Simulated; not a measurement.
Migration barriers of interstitials in oxides: PBE bands (plane waves to 420 eV, PAW, climbing-image NEB) beside r2SCAN single points (500 eV) at the PBE geometries. Forward barriers of single hops from the lowest site run, static nuclei, no finite-size correction. The rows are a random draw from the bands that converged and passed our checks of state and shape. Saddle orders were checked for a part of the study's bands only and are not shown. Charge states are imposed. Spin-orbit coupling is left out.

```csv
Defect,Route,"Hop (Å), direction in the unit cell","End over start, densest mesh run (eV)",Cell and PBE mesh,r2SCAN k-points,PBE (eV)
"interstitial Li in wurtzite ZnO, charge +1",Li moves farthest,"3.28 along (0.00, -1.00, 0.00)",0.00,"72 sites, 2×2×2 shifted along c",same mesh,0.66
"interstitial Li in wurtzite ZnO, charge +1",Li moves farthest,"2.64 along (0.00, 0.00, 0.50)",0.00,"72 sites, 2×2×2 shifted along c",same mesh,0.66
"interstitial Na in wurtzite ZnO, charge +1",Na moves farthest,"3.28 along (1.00, 0.00, 0.00)",0.00,"72 sites, 2×2×2 shifted along c",same mesh,0.61
"interstitial Na in wurtzite ZnO, charge +1",Na moves farthest,"2.65 along (0.00, 0.00, 0.50)",0.00,"72 sites, 2×2×2 shifted along c",same mesh,1.47
"interstitial Cu in rock-salt MgO, charge +1",Cu moves farthest,"2.07 along (0.49, 0.00, 0.00)",0.00,"64 sites, 2×2×2 shifted",same mesh,0.32
"interstitial O in monoclinic HfO2, charge -2",O moves farthest,"1.60 along (0.22, -0.12, 0.21)",0.00,"216 sites, Γ",same mesh,0.55
"interstitial Na in alpha quartz, charge +1",Na moves farthest,"1.85 along (0.05, 0.03, -0.33)",0.00,"243 sites, Γ",same mesh,0.11
"interstitial Na in rock-salt MgO, charge +1",Na moves farthest,"2.12 along (0.50, 0.00, 0.00)",0.00,"64 sites, 2×2×2 shifted",same mesh,0.59
```

What does r2SCAN give for each row, and how does it differ from PBE over these rows?

In the order of the rows: 0.68, 0.69, 0.56, 1.52, 0.31, 0.55, 0.13, 0.60 eV. Against PBE it lies higher in 1 of 8 rows and lower in 1 (differences over 0.03 eV). The mean difference is +0.01 eV (median +0.02) and the mean size 0.02 eV; the largest, +0.05 eV, is in row 4.
